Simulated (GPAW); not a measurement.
**Cr3In: which magnetic order is lowest**

Wanted: the moments of Cr3In and the energy of each order that was tried.

Program: GPAW 26.7.0. Level of theory: LDA; plane waves with GPAW's PAW setups, scalar-relativistic. Results are calculated unless marked as measured.

## (1) Set-up

The structure is cubic, space group Pm-3m (No. 221). The conventional cell has a = 3.856 Å, b = 3.856 Å, c = 3.856 Å, α = 90.00°, β = 90.00°, γ = 90.00°. Nearest to In lie 12 Cr at 2.73 Å. Cr has 4 In at 2.73 Å and 8 Cr at 2.73 Å nearest. invented: GaNi3 (Pm-3m) with In for Ga, Cr for Ni. Farther neighbours are not listed.

The cell is a made-up one and need not be a known phase.

## (2) Order 1, typed as ferro +++

The parallel start comes first: it fits the smallest cell, keeps the most symmetry and shows whether parallel moments form.

File order1.py:

```python
import json
import numpy as np
from ase import Atoms
from ase.parallel import paropen, parprint
from gpaw import GPAW

atoms = Atoms(['In', 'Cr', 'Cr', 'Cr'],
    cell=[[3.856286, 0.0, 0.0],
         [0.0, 3.856286, 0.0],
         [0.0, 0.0, 3.856286]],
    scaled_positions=[[0.0, 0.0, 0.0],
         [0.5, 0.0, 0.5],
         [0.0, 0.5, 0.5],
         [0.5, 0.5, 0.0]],
    pbc=True,
    magmoms=[0.0, 2.5, 2.5, 2.5])
atoms.calc = GPAW(mode={'name': 'pw', 'ecut': 550},
    xc='LDA',
    kpts={'size': (8, 8, 8), 'gamma': True},
    occupations={'name': 'fermi-dirac', 'width': 0.05},
    convergence={'density': 1e-05, 'energy': 1e-05},
    maxiter=200,
    symmetry={'tolerance': 1e-4},
    txt='order1.txt')
e = atoms.get_potential_energy(force_consistent=True)
res = {'free_energy': e, 'energy_sigma0': atoms.get_potential_energy(), 'fermi_energy': atoms.calc.get_fermi_level()}
res['moments'] = atoms.get_magnetic_moments().tolist()
res['total'] = atoms.get_magnetic_moment()
parprint('site moments (muB):', np.round(res['moments'], 3))
parprint(f"total moment: {res['total']:.3f} muB")
parprint(f'free energy: {e:.6f} eV')
atoms.calc.write('order1.gpw')
with paropen('results.json', 'w') as f:
    json.dump(res, f)
```

The run is started by

```
$ OMP_NUM_THREADS=1 mpirun -n 2 gpaw python order1.py > order1.log
```

Log:

```text
site moments (muB): [-0.  0.  0.  0.]
total moment: 0.000 muB
free energy: -32.688966 eV

--- order1.txt ---
Input parameters:
  mode=PW(ecut=550),
  convergence={'density': 1e-05, 'energy': 1e-05},
  kpts=MonkhorstPack(size=(8, 8, 8), gamma=True),
  maxiter=200,
  occupations=Occupations(name='fermi-dirac', width=0.05),
  symmetry=Symmetry(tolerance=0.0001),
  xc=XC(name='LDA')

Diagonalizing LCAO Hamiltonian
Converting LCAO to pw mode
   .--------.
  /|        |
 * |        |
 |Cr        |
 | |        |
 | .--Cr----.
 |/    Cr  /
 In-------*

Atoms  # Å, Bohr magnetons
|   | symbol |        x |        y |        z |    initial magnetic moments |
|---|--------|----------|----------|----------|-----------------------------|
| 0 |     In | 0.000000 | 0.000000 | 0.000000 | ( 0.0000,  0.0000,  0.0000) |
| 1 |     Cr | 1.928143 | 0.000000 | 1.928143 | ( 0.0000,  0.0000,  2.5000) |
| 2 |     Cr | 0.000000 | 1.928143 | 1.928143 | ( 0.0000,  0.0000,  2.5000) |
| 3 |     Cr | 1.928143 | 1.928143 | 0.000000 | ( 0.0000,  0.0000,  2.5000) |

Unit cell  # Å
| periodic |        x |        y |        z |  lengths |    angles |
|----------|----------|----------|----------|----------|-----------|
|      yes | 3.856286 | 0.000000 | 0.000000 | 3.856286 | 90.000000 |
|      yes | 0.000000 | 3.856286 | 0.000000 | 3.856286 | 90.000000 |
|      yes | 0.000000 | 0.000000 | 3.856286 | 3.856286 | 90.000000 |

Number of symmetries: 48

BZ-sampling:
  Number of BZ points: 512
  Number of IBZ points: 35

  Monkhorst-Pack size: [8, 8, 8]
  Monkhorst-Pack shift: [0.0625, 0.0625, 0.0625]

K-points  # in reciprocal-cell coordinates
|     |                                coordinates |     weight |
|-----|--------------------------------------------|------------|
|   0 | (  0.00000000,   0.00000000,   0.00000000) | 0.00195312 |
|   1 | (  0.12500000,   0.00000000,   0.00000000) | 0.01171875 |
|   2 | (  0.12500000,   0.12500000,   0.00000000) | 0.02343750 |
|   3 | (  0.12500000,   0.12500000,   0.12500000) | 0.01562500 |
|   4 | (  0.25000000,   0.00000000,   0.00000000) | 0.01171875 |
|   5 | (  0.25000000,   0.12500000,   0.00000000) | 0.04687500 |
|   6 | (  0.25000000,   0.12500000,   0.12500000) | 0.04687500 |
|   7 | (  0.25000000,   0.25000000,   0.00000000) | 0.02343750 |
|   8 | (  0.25000000,   0.25000000,   0.12500000) | 0.04687500 |
|   9 | (  0.25000000,   0.25000000,   0.25000000) | 0.01562500 |
| ... |                                            |            |
|  34 | (  0.50000000,   0.50000000,   0.50000000) | 0.00195312 |

Plane wave coefficients: 1743
Cutoff: 550.0 eV

Spin-components: 2 (collinear spins)
Bands:           28
Projectors:      24
Spin-degeneracy: 1
Datatype:        complex128

Parallelization:
  kpt:    2
  domain: 1
  band:   1

Density:
  Valence electrons: 31.0
  Components: 2
  Grid points: [21 21 21]
  Charge: 0.0  # |e|

Potential:
  Grid points: [21 21 21]

species:
  In:
    name:    Indium
    Z:       49.0
    valence: 13
    core:    36
    charge:  0.0  # [|e|]
    compensation charges:
      type: gauss
      rc: 0.36  # [Å]
      lmax: 2
    cutoffs:
      filter: 2.09  # [Å]
      core: 2.48  # [Å]
    projectors
    | kind |    occ | energy [eV] | rcut [Å] |
    |------|--------|-------------|----------|
    |   5s |  2.000 |      -8.474 |    1.185 |
    |   5p |  1.000 |      -2.700 |    1.244 |
    |   4d | 10.000 |     -18.723 |    1.148 |
    |    s |        |      18.738 |    1.185 |
    |    p |        |      24.512 |    1.244 |
    |    d |        |       8.489 |    1.148 |

    Using partial waves for In as LCAO basis

  Cr:
    name:    Chromium
    Z:       24.0
    valence: 6
    core:    18
    charge:  0.0  # [|e|]
    compensation charges:
      type: gauss
      rc: 0.35  # [Å]
      lmax: 2
    cutoffs:
      filter: 2.14  # [Å]
      core: 3.04  # [Å]
    projectors
    | kind |    occ | energy [eV] | rcut [Å] |
    |------|--------|-------------|----------|
    |   4s |  1.000 |      -4.191 |    1.164 |
    |   4p |  0.000 |      -1.079 |    1.217 |
    |   3d |  5.000 |      -3.128 |    1.111 |
    |    s |        |      23.021 |    1.164 |
    |    p |        |      26.132 |    1.217 |
    |    d |        |      24.083 |    1.111 |

    Using partial waves for Cr as LCAO basis

Reference energy: -245414.340507  # eV

eigensolver:
  PPCG
  Converge bands: occupied
  niter=2

density mixing:
  MSR1-Mixer
  Pratt-step length: 0.05
  Maximum mixing coefficient: 0.75
  Old densities: 10
  SVD Regularization: 0.005
  Good broyden scale: 1.0
  Trust region scale: 1.0
  Backstep threshold: 4.0
  History deletion threshold: 6.0
  Fourier metric: weight=20.0, sigma=0.015

occupation numbers:
  Fermi-Dirac:
    width: 0.0500  # eV

poisson solver:
  ecut: 4400.0  # eV

xc functional:
  name: None

convergence criteria:
- Maximum integral of absolute [dens]ity change: 1e-05 electrons / valence electron
- Maximum [total energy] change in last 3 cyles: 1e-05 eV / valence electron
- Maximum integral of absolute [eigenst]ate change: 4e-08 eV^2 / valence electron
maximum number of iterations: 200

SCF iterations
|iter     |      energy | eigst |  dens |  magmom |
|---------|-------------|-------|-------|---------|
|iter:   1|       0s |  -32.652988 | +0.25 |       |  +7.4864|
|iter:   2|       2s |  -32.429010 | -1.58 | -0.89 |  +7.3704|
|iter:   3|       5s |  -32.012531 | -0.93 | -0.91 |  +6.0015|
|iter:   4|       7s |  -32.186720 | -2.03 | -1.10 |  +4.7195|
|iter:   5|      10s |  -32.541716 | -1.88 | -1.22 |  +1.6349|
|iter:   6|      12s |  -32.614961 | -1.88 | -1.35 |  +1.6551|
|iter:   7|      15s |  -32.643104 | -2.07 | -1.44 |  +0.8094|
|iter:   8|      17s |  -32.662619 | -2.57 | -1.79 |  +0.1999|
|iter:   9|      19s |  -32.666390 | -3.20 | -2.14 |  +0.0877|
|iter:  10|      22s |  -32.667110 | -3.59 | -2.54 |  -0.0065|
|iter:  11|      24s |  -32.667173 | -4.59 | -3.18 |  -0.0038|
|iter:  12|      27s |  -32.667188c| -4.93 | -3.65 |  +0.0004|
|iter:  13|      29s |  -32.667190c| -5.44 | -4.09 |  +0.0021|
|iter:  14|      32s |  -32.667192c| -5.66 | -4.46 |  -0.0000|
|iter:  15|      34s |  -32.667193c| -5.99 | -4.93 |  +0.0001|
|iter:  16|      36s |  -32.667193c| -6.15 | -5.34c|  -0.0000|
|iter:  17|      38s |  -32.667193c| -6.45 | -5.53c|  -0.0001|
|iter:  18|      40s |  -32.667194c| -6.69 | -5.68c|  +0.0000|
|iter:  19|      42s |  -32.667194c| -6.92 | -5.70c|  +0.0000|
|iter:  20|      44s |  -32.667194c| -7.11 | -6.37c|  +0.0000|
|iter:  21|      45s |  -32.667194c| -7.36 | -5.91c|  +0.0000|
|iter:  22|      47s |  -32.667194c| -7.49c| -6.34c|  +0.0000|

Converged in 22 steps
Energy contributions relative to reference atoms: (reference = -245414.340507)

Energy contributions:
  Kinetic:         -44.135546
  Coulomb:          28.443601
  Zero:              0.365377
  External:          0.000000
  Xc:              -17.318854
  Entropy:          -0.043544
  Spinorbit:         0.000000
  ----------------------------
  Free energy:     -32.688966
  Extrapolated:    -32.667194

dipole moment: (-22.679308, -22.679308, -22.679308)  # |e|*Ang

Total magnetic moment: (0.000000, 0.000000, 0.000028)

Local magnetic moments
|        x |        y |         z |
|----------|----------|-----------|
| 0.000000 | 0.000000 | -0.000001 |  # In   0
| 0.000000 | 0.000000 |  0.000016 |  # Cr   1
| 0.000000 | 0.000000 |  0.000016 |  # Cr   2
| 0.000000 | 0.000000 |  0.000016 |  # Cr   3

Fermi level: 9.758
Eigenvalues  # (at kpt = [0.000, 0.000, 0.000])
| band index |      eig [eV] | occ [0-1] |      eig [eV] | occ [0-1] |
|------------|---------------|-----------|---------------|-----------|
|          0 |        -4.493 |     1.000 |        -4.493 |     1.000 |
|        ... |               |           |               |           |
|          4 |        -4.404 |     1.000 |        -4.404 |     1.000 |
|          5 |         0.347 |     1.000 |         0.347 |     1.000 |
|          6 |         5.943 |     1.000 |         5.943 |     1.000 |
|          7 |         7.505 |     1.000 |         7.505 |     1.000 |
|          8 |         7.505 |     1.000 |         7.505 |     1.000 |
|          9 |         7.666 |     1.000 |         7.666 |     1.000 |
|         10 |         7.666 |     1.000 |         7.666 |     1.000 |
|         11 |         7.666 |     1.000 |         7.666 |     1.000 |
|         12 |         9.986 |     0.010 |         9.986 |     0.010 |
|         13 |         9.986 |     0.010 |         9.986 |     0.010 |
|         14 |         9.986 |     0.010 |         9.986 |     0.010 |
|         15 |        10.532 |     0.000 |        10.532 |     0.000 |
|         16 |        10.532 |     0.000 |        10.532 |     0.000 |
|         17 |        10.532 |     0.000 |        10.532 |     0.000 |
|         18 |        10.772 |     0.000 |        10.772 |     0.000 |
|         19 |        10.772 |     0.000 |        10.772 |     0.000 |
|        ... |               |           |               |           |
|         27 |        16.660 |     0.000 |        16.660 |     0.000 |

No gap
No difference between direct/indirect transitions
```

It took 53 s on 2 MPI ranks of Arm Neoverse V2, shared host; peak memory 0.42 GiB.

The spin moment in the augmentation sphere vanishes on all atoms.

Numbers from this step:

```yaml
final_state: non-magnetic
```

After 22 cycles the seed has died away: no moment is left.

## (3) Start 2: antiferro q=(0,1/2,1/2) +-+-+-

Reversing part of the moments tests the sign of the couplings between them.

The cell is doubled to 8 atoms to hold this order. Its mesh is chosen so that both cells sample the same points.

File order2.py:

```python
import json
import numpy as np
from ase import Atoms
from ase.parallel import paropen, parprint
from gpaw import GPAW

atoms = Atoms(['In', 'In', 'Cr', 'Cr', 'Cr', 'Cr', 'Cr', 'Cr'],
    cell=[[3.856286, 0.0, 0.0],
         [0.0, 7.712572, 0.0],
         [0.0, 3.856286, 3.856286]],
    scaled_positions=[[0.0, 0.0, 0.0],
         [0.0, 0.5, 0.0],
         [0.5, 0.75, 0.5],
         [0.5, 0.25, 0.5],
         [0.0, 0.0, 0.5],
         [0.0, 0.5, 0.5],
         [0.5, 0.25, 0.0],
         [0.5, 0.75, 0.0]],
    pbc=True,
    magmoms=[0.0, 0.0, 2.5, -2.5, 2.5, -2.5, 2.5, -2.5])
atoms.calc = GPAW(mode={'name': 'pw', 'ecut': 550},
    xc='LDA',
    kpts={'size': (8, 4, 8), 'gamma': True},
    occupations={'name': 'fermi-dirac', 'width': 0.05},
    convergence={'density': 1e-05, 'energy': 1e-05},
    maxiter=200,
    symmetry={'tolerance': 1e-4},
    txt='order2.txt')
e = atoms.get_potential_energy(force_consistent=True)
res = {'free_energy': e, 'energy_sigma0': atoms.get_potential_energy(), 'fermi_energy': atoms.calc.get_fermi_level()}
res['moments'] = atoms.get_magnetic_moments().tolist()
res['total'] = atoms.get_magnetic_moment()
parprint('site moments (muB):', np.round(res['moments'], 3))
parprint(f"total moment: {res['total']:.3f} muB")
parprint(f'free energy: {e:.6f} eV')
atoms.calc.write('order2.gpw')
with paropen('results.json', 'w') as f:
    json.dump(res, f)
```

The run is started by

```
$ OMP_NUM_THREADS=1 mpirun -n 2 gpaw python order2.py > order2.log
```

Log:

```text
Input parameters:
  mode=PW(ecut=550),
  convergence={'density': 1e-05, 'energy': 1e-05},
  kpts=MonkhorstPack(size=(8, 4, 8), gamma=True),
  maxiter=200,
  occupations=Occupations(name='fermi-dirac', width=0.05),
  symmetry=Symmetry(tolerance=0.0001),
  xc=XC(name='LDA')

Diagonalizing LCAO Hamiltonian
Converting LCAO to pw mode

                 Cr
           Cr
              Cr
        Cr      Cr
          In
             Cr
       In

Atoms  # Å, Bohr magnetons
|   | symbol |        x |        y |        z |    initial magnetic moments |
|---|--------|----------|----------|----------|-----------------------------|
| 0 |     In | 0.000000 | 0.000000 | 0.000000 | ( 0.0000,  0.0000,  0.0000) |
| 1 |     In | 0.000000 | 3.856286 | 0.000000 | ( 0.0000,  0.0000,  0.0000) |
| 2 |     Cr | 1.928143 | 7.712572 | 1.928143 | ( 0.0000,  0.0000,  2.5000) |
| 3 |     Cr | 1.928143 | 3.856286 | 1.928143 | ( 0.0000,  0.0000, -2.5000) |
| 4 |     Cr | 0.000000 | 1.928143 | 1.928143 | ( 0.0000,  0.0000,  2.5000) |
| 5 |     Cr | 0.000000 | 5.784429 | 1.928143 | ( 0.0000,  0.0000, -2.5000) |
| 6 |     Cr | 1.928143 | 1.928143 | 0.000000 | ( 0.0000,  0.0000,  2.5000) |
| 7 |     Cr | 1.928143 | 5.784429 | 0.000000 | ( 0.0000,  0.0000, -2.5000) |

Number of symmetries: 2

BZ-sampling:
  Number of BZ points: 256
  Number of IBZ points: 90

  Monkhorst-Pack size: [8, 4, 8]
  Monkhorst-Pack shift: [0.0625, 0.125, 0.0625]

Plane wave coefficients: 3395
Cutoff: 550.0 eV

Spin-components: 2 (collinear spins)
Bands:           42
Projectors:      48
Spin-degeneracy: 1
Datatype:        complex128

Parallelization:
  kpt:    2
  domain: 1
  band:   1

Density:
  Valence electrons: 62.0
  Components: 2
  Grid points: [21 42 30]
  Charge: 0.0  # |e|

Potential:
  Grid points: [21 42 30]

[... setups left out ...]
Reference energy: -490828.681013  # eV

convergence criteria:
- Maximum integral of absolute [dens]ity change: 1e-05 electrons / valence electron
- Maximum [total energy] change in last 3 cyles: 1e-05 eV / valence electron
- Maximum integral of absolute [eigenst]ate change: 4e-08 eV^2 / valence electron
maximum number of iterations: 200

SCF iterations
|iter     |      energy | eigst |  dens |  magmom |
|---------|-------------|-------|-------|---------|
|iter:   1|       0s |  -66.792762 | +0.46 |       |  -0.0000|
|iter:   2|      23s |  -66.298553 | -0.84 | -1.02 |  -0.0000|
|iter:   3|      45s |  -65.147720 | -0.52 | -1.06 |  -0.0000|
|iter:   4|      67s |  -65.842907 | -0.78 | -1.11 |  +0.0000|
|iter:   5|      90s |  -64.910440 | -0.92 | -0.92 |  +0.0000|
|iter:   6|     112s |  -64.993991 | -1.38 | -1.38 |  +0.0000|
[...]
|iter:  13|     268s |  -65.319801 | -2.09 | -1.92 |  -0.0000|
|iter:  14|     290s |  -65.327360 | -2.22 | -2.29 |  +0.0005|
|iter:  15|     313s |  -65.344137 | -2.30 | -2.35 |  -0.0009|
|iter:  16|     335s |  -65.331403 | -2.61 | -1.94 |  +0.0002|
```

Run time: 6.4 min. Hardware: 2 MPI ranks; peak memory 0.95 GiB.

The run was cut off at its time limit.

It was cut off while still iterating. More time helps where the residual falls; where it has stalled, the mixing must change.

## (4) Start 3: antiferro q=(1/2,1/2,1/2) +-+-+-

An opposed order shows whether the pairs that it reverses prefer unlike signs.

The cell is doubled to 8 atoms to hold this order. Its mesh is chosen so that both cells sample the same points.

File order3.py:

```python
import json
import numpy as np
from ase import Atoms
from ase.parallel import paropen, parprint
from gpaw import GPAW

atoms = Atoms(['In', 'In', 'Cr', 'Cr', 'Cr', 'Cr', 'Cr', 'Cr'],
    cell=[[7.712572, 0.0, 0.0],
         [3.856286, 3.856286, 0.0],
         [3.856286, 0.0, 3.856286]],
    scaled_positions=[[0.0, 0.0, 0.0],
         [0.5, 0.0, 0.0],
         [0.0, 0.0, 0.5],
         [0.5, 0.0, 0.5],
         [0.5, 0.5, 0.5],
         [0.0, 0.5, 0.5],
         [0.0, 0.5, 0.0],
         [0.5, 0.5, 0.0]],
    pbc=True,
    magmoms=[0.0, 0.0, 2.5, -2.5, 2.5, -2.5, 2.5, -2.5])
atoms.calc = GPAW(mode={'name': 'pw', 'ecut': 550},
    xc='LDA',
    kpts={'size': (4, 8, 8), 'gamma': True},
    occupations={'name': 'fermi-dirac', 'width': 0.05},
    convergence={'density': 1e-05, 'energy': 1e-05},
    maxiter=200,
    symmetry={'tolerance': 1e-4},
    txt='order3.txt')
e = atoms.get_potential_energy(force_consistent=True)
res = {'free_energy': e, 'energy_sigma0': atoms.get_potential_energy(), 'fermi_energy': atoms.calc.get_fermi_level()}
res['moments'] = atoms.get_magnetic_moments().tolist()
res['total'] = atoms.get_magnetic_moment()
parprint('site moments (muB):', np.round(res['moments'], 3))
parprint(f"total moment: {res['total']:.3f} muB")
parprint(f'free energy: {e:.6f} eV')
atoms.calc.write('order3.gpw')
with paropen('results.json', 'w') as f:
    json.dump(res, f)
```

The run is started by

```
$ OMP_NUM_THREADS=1 mpirun -n 2 gpaw python order3.py > order3.log
```

Log:

```text
Input parameters:
  mode=PW(ecut=550),
  convergence={'density': 1e-05, 'energy': 1e-05},
  kpts=MonkhorstPack(size=(4, 8, 8), gamma=True),
  maxiter=200,
  occupations=Occupations(name='fermi-dirac', width=0.05),
  symmetry=Symmetry(tolerance=0.0001),
  xc=XC(name='LDA')

Diagonalizing LCAO Hamiltonian
Converting LCAO to pw mode

                  Cr        Cr
            Cr        Cr
             Cr        Cr
       In        In

Atoms  # Å, Bohr magnetons
|   | symbol |        x |        y |        z |    initial magnetic moments |
[...]
|---------|-------------|-------|-------|---------|
|iter:   1|       0s |  -66.694064 | +0.46 |       |  +0.0000|
|iter:   2|      24s |  -66.197557 | -0.84 | -1.03 |  +0.0000|
|iter:   3|      47s |  -64.938824 | -0.52 | -1.07 |  -0.0000|
|iter:   4|      70s |  -64.857611 | -0.92 | -1.24 |  +0.0000|
|iter:   5|      94s |  -65.248477 | -1.30 | -1.39 |  -0.0000|
|iter:   6|     117s |  -65.008137 | -1.16 | -1.18 |  +0.0000|
[...]
|iter:  15|     326s |  -65.342707 | -2.55 | -2.38 |  -0.0014|
|iter:  16|     349s |  -65.331892 | -2.37 | -1.98 |  -0.0060|
|iter:  17|     372s |  -65.333316 | -2.76 | -2.35 |  -0.0017|
|iter:  18|     395s |  -65.334374 | -3.12 | -2.48 |  -0.0039|
```

Elapsed: 7.6 min, on 2 MPI ranks; peak memory 0.95 GiB.

The run was cut off at its time limit.

It was cut off while still iterating. More time helps where the residual falls; where it has stalled, the mixing must change.

(Continued in part 2 of 2.)

[Logs and program files are shortened in this print: banners, set-up blocks, solver, clock and traceback lines can be left out without a mark of their own.]

[Logs are printed without paths, hosts, clocks, repeated set-up lines and the standing remarks that a program may print on its own settings, such as how far it seeks lower states.]

[Hosts, paths, dates, database ids (printed as entryN), source tags and the programs' standing remarks are cut or masked in the printed files.]

[Where a cell is said to come from a database of computed structures, the database is the Materials Project.]
